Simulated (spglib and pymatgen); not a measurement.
PrMgPd in P-62m

Space group P-62m (No. 189); a = b = 7.687 Å, c = 4.106 Å, α = β = 90.00°, γ = 120.00°

```
atom  site  symmetry       x       y       z
----  ----  --------  ------  ------  ------
Pr      3g       m2m  0.4158  0.4158  0.5000
Mg      3f       m2m  0.0000  0.2358  0.0000
Pd      2c      -6..  0.3333  0.6667  0.0000
Pd      1b      -62m  0.0000  0.0000  0.5000
```

Q: List all atoms of the conventional cell.

A: 9 atoms, in fractional coordinates:

```json
[
 {"atom": "Pr", "x": "0.0000", "y": "0.5842", "z": "0.5000"},
 {"atom": "Pr", "x": "0.4158", "y": "0.4158", "z": "0.5000"},
 {"atom": "Pr", "x": "0.5842", "y": "0.0000", "z": "0.5000"},
 {"atom": "Mg", "x": "0.0000", "y": "0.2358", "z": "0.0000"},
 {"atom": "Mg", "x": "0.2358", "y": "0.0000", "z": "0.0000"},
 {"atom": "Mg", "x": "0.7642", "y": "0.7642", "z": "0.0000"},
 {"atom": "Pd", "x": "0.3333", "y": "0.6667", "z": "0.0000"},
 {"atom": "Pd", "x": "0.6667", "y": "0.3333", "z": "0.0000"},
 {"atom": "Pd", "x": "0.0000", "y": "0.0000", "z": "0.5000"}
]
```

Coordinates from mp-1080740 of the Materials Project (computed, not measured). Analysis: spglib and pymatgen, 0.01 Å.
